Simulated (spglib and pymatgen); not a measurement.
# Er(Al3Ni)3 structure problem

A powder of Er(Al$_{3}$Ni)$_{3}$ is trigonal.

Simulated powder pattern, Cu Kα1, λ = 1.54056 Å (kinematic, ideal powder, no thermal factors, no anomalous dispersion; the 18 strongest lines at most, above 1 %, up to 2θ = 90°):

| 2θ (°) | I/Imax (%) |
|---|---|
| 9.77 | 84 |
| 14.52 | 19 |
| 15.58 | 16 |
| 24.63 | 45 |
| 26.55 | 38 |
| 31.67 | 94 |
| 38.87 | 82 |
| 39.82 | 24 |
| 43.36 | 100 |
| 47.38 | 19 |
| 54.68 | 20 |
| 59.62 | 21 |
| 60.32 | 32 |
| 67.22 | 18 |
| 72.23 | 21 |
| 76.54 | 26 |
| 79.55 | 15 |
| 83.44 | 10 |

**Question.** What lattice and cell parameters give these lines?

**Answer.** Centring R, a = 7.224 Å, b = 7.224 Å, c = 27.142 Å, α = 90.00°, β = 90.00°, γ = 120.00°. Lines: 9.77° (0003), 14.52° (1 0 -1 1), 15.58° (0 1 -1 2), 24.63° (1 1 -2 0), 26.55° (1 1 -2 3), 31.67° (1 1 -2 6), 38.87° (1 1 -2 9), 39.82° (0 0 0 12), 43.36° (3 0 -3 0), 47.38° (1 1 -2 12), 54.68° (2 2 -4 6), 59.62° (2 2 -4 9), 60.32° (3 0 -3 12)+(0 3 -3 12), 67.22° (1 1 -2 18), 72.23° (1 4 -5 6)+(4 1 -5 6), 76.54° (4 1 -5 9)+(1 4 -5 9), 79.55° (3 3 -6 0), 83.44° (2 2 -4 18). The structure behind the pattern has space group R32, hexagonal axes (No. 155); the lines alone need not fix it.

The structure is the DFT-relaxed one (GGA, GGA+U or r2SCAN) of Materials Project entry mp-571253. Analysis: spglib and pymatgen, 0.01 Å.
